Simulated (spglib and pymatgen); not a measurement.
```cif
data_Co3Er21I36
_chemical_formula_sum 'Er21 Co3 I36'
_space_group_name_H-M_alt 'R-3 :H'
_space_group_IT_number 148
_space_group_name_Hall '-R 3'
_cell_length_a 15.39540
_cell_length_b 15.39540
_cell_length_c 10.75709
_cell_angle_alpha 90.000
_cell_angle_beta 90.000
_cell_angle_gamma 120.000
loop_
_atom_site_label
_atom_site_type_symbol
_atom_site_symmetry_multiplicity
_atom_site_Wyckoff_symbol
_atom_site_fract_x
_atom_site_fract_y
_atom_site_fract_z
_atom_site_occupancy
Er1 Er 3 b 0.00000 0.00000 0.50000 1
Er2 Er 18 f 0.15310 0.04166 0.13311 1
Co1 Co 3 a 0.00000 0.00000 0.00000 1
I1 I 18 f 0.12794 0.17770 0.33791 1
I2 I 18 f 0.31518 0.23529 0.00897 1
```

**Question.** Compute the powder pattern for Cu Kα radiation (λ = 1.54184 Å).

**Answer.** Simulated powder pattern, Cu Kα, λ = 1.54184 Å (kinematic, ideal powder, no thermal factors, no anomalous dispersion; the 30 strongest lines at most, above 1 %, up to 2θ = 90°):

```json
[
 {"2θ (°)": "10.57", "I/Imax (%)": "12", "hkl": "(1 0 -1 1)"},
 {"2θ (°)": "11.50", "I/Imax (%)": "31", "hkl": "(1 1 -2 0)"},
 {"2θ (°)": "15.64", "I/Imax (%)": "4.0", "hkl": "(0 2 -2 1)"},
 {"2θ (°)": "19.45", "I/Imax (%)": "4.7", "hkl": "(2 1 -3 1)+(3 -1 -2 1)"},
 {"2θ (°)": "21.23", "I/Imax (%)": "3.3", "hkl": "(2 0 -2 2)"},
 {"2θ (°)": "24.20", "I/Imax (%)": "3.1", "hkl": "(1 2 -3 2)+(3 -2 -1 2)"},
 {"2θ (°)": "25.47", "I/Imax (%)": "11", "hkl": "(1 3 -4 1)+(4 -3 -1 1)"},
 {"2θ (°)": "27.44", "I/Imax (%)": "10", "hkl": "(2 -1 -1 3)+(1 1 -2 3)"},
 {"2θ (°)": "29.31", "I/Imax (%)": "100", "hkl": "(4 -1 -3 2)+(3 1 -4 2)"},
 {"2θ (°)": "30.38", "I/Imax (%)": "6.3", "hkl": "(3 2 -5 1)+(5 -2 -3 1)"},
 {"2θ (°)": "31.58", "I/Imax (%)": "3.5", "hkl": "(0 4 -4 2)"},
 {"2θ (°)": "33.71", "I/Imax (%)": "8.7", "hkl": "(2 3 -5 2)+(5 -3 -2 2)"},
 {"2θ (°)": "34.01", "I/Imax (%)": "5.0", "hkl": "(1 0 -1 4)"},
 {"2θ (°)": "34.66", "I/Imax (%)": "6.4", "hkl": "(0 5 -5 1)"},
 {"2θ (°)": "36.63", "I/Imax (%)": "6.8", "hkl": "(2 4 -6 1)+(6 -4 -2 1)"},
 {"2θ (°)": "37.65", "I/Imax (%)": "4.0", "hkl": "(5 0 -5 2)"},
 {"2θ (°)": "39.49", "I/Imax (%)": "3.4", "hkl": "(6 -2 -4 2)+(4 2 -6 2)"},
 {"2θ (°)": "39.90", "I/Imax (%)": "3.3", "hkl": "(5 -1 -4 3)+(1 4 -5 3)"},
 {"2θ (°)": "41.52", "I/Imax (%)": "33", "hkl": "(1 3 -4 4)+(4 -3 -1 4)"},
 {"2θ (°)": "42.33", "I/Imax (%)": "34", "hkl": "(5 2 -7 0)+(2 5 -7 0)"},
 {"2θ (°)": "49.70", "I/Imax (%)": "4.0", "hkl": "(7 -5 -2 3)+(5 2 -7 3)"},
 {"2θ (°)": "50.93", "I/Imax (%)": "4.2", "hkl": "(0006)"},
 {"2θ (°)": "52.32", "I/Imax (%)": "16", "hkl": "(2 6 -8 2)+(8 -6 -2 2)"},
 {"2θ (°)": "60.67", "I/Imax (%)": "3.1", "hkl": "(5 -1 -4 6)+(1 4 -5 6)"},
 {"2θ (°)": "60.79", "I/Imax (%)": "11", "hkl": "(8 -2 -6 4)+(6 2 -8 4)"},
 {"2θ (°)": "60.90", "I/Imax (%)": "4.0", "hkl": "(9 -6 -3 3)+(6 3 -9 3)"},
 {"2θ (°)": "68.32", "I/Imax (%)": "9.5", "hkl": "(5 2 -7 6)+(7 -5 -2 6)"},
 {"2θ (°)": "69.49", "I/Imax (%)": "12", "hkl": "(9 1 -10 2)+(11 -6 -5 2)"},
 {"2θ (°)": "76.87", "I/Imax (%)": "7.4", "hkl": "(6 5 -11 4)+(10 -9 -1 4)"},
 {"2θ (°)": "77.43", "I/Imax (%)": "3.8", "hkl": "(3 9 -12 0)+(9 3 -12 0)"}
]
```

Structure: Materials Project mp-1105583, relaxed with DFT. By spglib and pymatgen, symprec 0.01 Å.
